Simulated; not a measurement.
# Preparing Li4VO4F (Cc) as a host crystal

Aim: the runs on the perfect crystal Li4VO4F (Cc) that a defect calculation needs first.

Method: plane-wave PAW DFT, PBEsol; single point of the host's primitive cell on a dense mesh; PAW set soft_1, in the first sound run; inputs show where later runs differ.

Most raw output is cut from this account.

### 1. The starting structure

It takes space group Cc (No. 9, monoclinic). Conventional cell: a = 5.935 Å, b = 8.459 Å, c = 8.794 Å, α = 90.00°, β = 90.26°, γ = 90.00°. Nearest to Li lie 1 F at 1.88 Å and 3 O at 1.97 to 2.02 Å. Li has 1 F at 1.86 Å and 3 O at 1.94 to 2.00 Å nearest. Nearest to Li lie 1 F at 1.86 Å and 3 O at 1.94 to 2.07 Å. Li has 1 F at 1.86 Å and 3 O at 1.91 to 1.99 Å nearest. Nearest to V lie 4 O at 1.71 to 1.72 Å. Nearest to O lie 1 V at 1.72 Å and 3 Li at 1.91 to 2.00 Å. Farther neighbours and most contacts between anions are not listed.

### 2. Primitive cell on a dense mesh

A dense mesh gives the host's converged energy, against which the supercell's sampling is tested.

dense/input.yaml

```yaml
crystal:
  lattice:
    - [2.9674705026, -4.2296898142, 0.0115266021]
    - [2.9674705026, 4.2296898142, 0.0115266021]
    - [-0.0738356849, 0.0, 8.7933218294]
  atoms:
    - { symbol: Li, position: [0.3630416113, 0.121783173, 0.4217675346] }
    - { symbol: Li, position: [0.2475914251, 0.8893937917, 0.7467372413] }
    - { symbol: Li, position: [0.5302196236, 0.1484435528, 0.0419798152] }
    - { symbol: Li, position: [0.1484435528, 0.5302196236, 0.5419798152] }
    - { symbol: Li, position: [0.121783173, 0.3630416113, 0.9217675346] }
    - { symbol: Li, position: [0.9466776652, 0.7396708057, 0.035248113] }
    - { symbol: Li, position: [0.8893937917, 0.2475914251, 0.2467372413] }
    - { symbol: Li, position: [0.7396708057, 0.9466776652, 0.535248113] }
    - { symbol: V, position: [0.4645979533, 0.6380531651, 0.2286412273] }
    - { symbol: V, position: [0.6380531651, 0.4645979533, 0.7286412273] }
    - { symbol: O, position: [0.898363506, 0.7054423862, 0.6326672715] }
    - { symbol: O, position: [0.7640091642, 0.4167831982, 0.9027276222] }
    - { symbol: O, position: [0.5646831829, 0.3554425424, 0.2467639169] }
    - { symbol: O, position: [0.5362898129, 0.1630172642, 0.6279654429] }
    - { symbol: O, position: [0.4167831982, 0.7640091642, 0.4027276222] }
    - { symbol: O, position: [0.3554425424, 0.5646831829, 0.7467639169] }
    - { symbol: O, position: [0.7054423862, 0.898363506, 0.1326672715] }
    - { symbol: O, position: [0.1630172642, 0.5362898129, 0.1279654429] }
    - { symbol: F, position: [0.199476933, 0.0338702434, 0.933782815] }
    - { symbol: F, position: [0.0338702434, 0.199476933, 0.433782815] }
basis:
  ecutwfc: 420
  xc_grid: 2
hamiltonian:
  xc: pbesol
  pseudopotentials: { kind: paw, paw: { folder: soft_1 }, xc_functional: pbe }
kpoints:
  mp_grid: { grid: [6, 6, 3] }
scf:
  occupations: { method: fermi_dirac, width: 0.01 }
  max_iter: 80
```

The run is started by

```bash
$ dft run input.yaml --threads 4 --pin off --max-ram 7536MiB --backend cpu --events-out ev --progress --plain --runs-dir out
```

Elapsed: 30 s, on 4 threads of Arm Neoverse N1, shared host; peak memory 0.85 GiB.

### 3. Self-consistent run

This step: plane-wave PAW DFT, PBEsol; single point of the defect-free supercell, a test of its k-points; PAW set soft_1.

System of this step: Li4VO4F (Cc). The cell holds 80 atoms: 32 Li, 8 V, 32 O and 8 F. Its edges and angles: a = 12.202 Å, b = 10.587 Å, c = 10.334 Å, α = 71.3°, β = 55.6°, γ = 53.4°.

pristine.sampling/input.yaml

```yaml
crystal:
  lattice:
    - [-0.0738356849, 8.4593796284, 8.7933218294]
    - [5.8611053204, 0.0, 8.8163750336]
    - [5.9349410053, 8.4593796284, 0.0230532042]
  atoms:
    - { symbol: Li, position: [0.0293629617, 0.3924045729, 0.3500078192] }
    - { symbol: Li, position: [0.0293629617, 0.3924045729, 0.8500078192] }
    - { symbol: Li, position: [0.5293629617, 0.8924045729, 0.3500078192] }
    - { symbol: Li, position: [0.5293629617, 0.8924045729, 0.8500078192] }
    - { symbol: Li, position: [0.2495729081, 0.4971643332, 0.0713282752] }
    - { symbol: Li, position: [0.2495729081, 0.4971643332, 0.5713282752] }
    - { symbol: Li, position: [0.7495729081, -0.0028356668, 0.0713282752] }
    - { symbol: Li, position: [0.7495729081, -0.0028356668, 0.5713282752] }
[... 68 atom lines left out ...]
    - { symbol: F, position: [0.1999562858, 0.2338265292, 0.382847059] }
    - { symbol: F, position: [0.1999562858, 0.2338265292, 0.882847059] }
    - { symbol: F, position: [0.6999562858, 0.7338265292, 0.382847059] }
    - { symbol: F, position: [0.6999562858, 0.7338265292, 0.882847059] }
basis:
  ecutwfc: 420
  xc_grid: 2
hamiltonian:
  xc: pbesol
  pseudopotentials: { kind: paw, paw: { folder: soft_1 }, xc_functional: pbe }
kpoints:
  mp_grid: { grid: [1, 1, 1], shift: [0.25, 0.25, 0.25] }
scf:
  occupations: { method: fermi_dirac, width: 0.01 }
  max_iter: 80
```

Wall time 30 s (4 threads); peak memory 1.7 GiB; 1.9 min of CPU time.

Numbers from this step:

| Property | Result |
| --- | --- |
| energy over dense mesh | 1.96e-4 eV/atom |

### 4. Defect free supercell relaxed from its symmetric sites

This cell, the one that will hold the defects, is built from the relaxed host. Its coarser k-points can move the atoms a little, so it is relaxed from the symmetric sites, as the reference for the test of stability.

This step: plane-wave PAW DFT, PBEsol; relaxation of the defect-free supercell from its symmetric sites; PAW set soft_1.

pristine.symmetric/input.yaml, as its differences from pristine.sampling/input.yaml of step 3:

```diff
@@ -97 +97,12 @@
   max_iter: 80
+output:
+  forces: true
+relax:
+  f_tol: 0.01
+  max_steps: 60
+  escape_saddle: false
+checkpoint:
+  write: "../pristine.symmetric.run"
+  compress: false
+  write_wavefunctions: false
+  write_every: 100000
```

Run time: 51 s. Hardware: 4 threads; peak memory 1.7 GiB; 3.2 min of CPU time.

No atom moved by 0.005 Å in the relaxation.

### 5. Defect free supercell relaxed from displaced atoms

This step: plane-wave PAW DFT, PBEsol; relaxation of the defect-free supercell from random displacements, a test of the host's stability; PAW set soft_1.

pristine.rattled/input.yaml, as its differences from pristine.symmetric/input.yaml of step 4:

```diff
@@ -101,6 +101,6 @@
   f_tol: 0.01
-  max_steps: 60
-  escape_saddle: false
+  max_steps: 120
+  random_displacement: { amplitude: 0.08, seed: 9351 }
 checkpoint:
-  write: "../pristine.symmetric.run"
+  write: "../pristine.rattled.run"
   compress: false
```

Wall time 2 min (4 threads); peak memory 1.8 GiB; 7.4 min of CPU time.

Relaxation path:

| step | energy less that of the first step (eV) | largest force component (eV/Å) |
| --- | --- | --- |
| 1 | 0.0000 | 5.6614 |
| 2 | -2.1789 | 2.5345 |
| 3 | -3.1465 | 0.1452 |
| 4 | -3.1604 | 0.0177 |
| 5 | -3.1609 | 0.0064 |

The relaxation ends 40 meV an atom lower than the displaced start, with a largest force component of 0.0064 eV/Å.

### 6. Summary of results

```
supercell relaxed in its symmetry less the displaced and relaxed one : 0.000 eV
energy an atom at one point at (¼, ¼, ¼) less that on the dense mesh : 0.000 eV
```

In words: Step 5: The energy fell by 3.161 eV from the randomly displaced start; the atoms end within 0.005 Å of the sites as typed, once the mean shift is taken out. The displaced cell ends within 0.01 eV of the symmetric one relaxed in its symmetry, so no lower structure shows in this supercell. All at zero temperature.

[Logs are printed without paths, hosts, clocks, repeated set-up lines and the standing remarks that a program may print on its own settings, such as how far it seeks lower states.]

[Hosts, paths, dates, database ids (printed as entryN), source tags and the programs' standing remarks are cut or masked in the printed files.]

[Runs of the host that timed out are not shown.]

[For some hosts the program warned that the k-mesh of the response run may be too coarse for force constants and the static dielectric constant; such warnings are not always shown.]
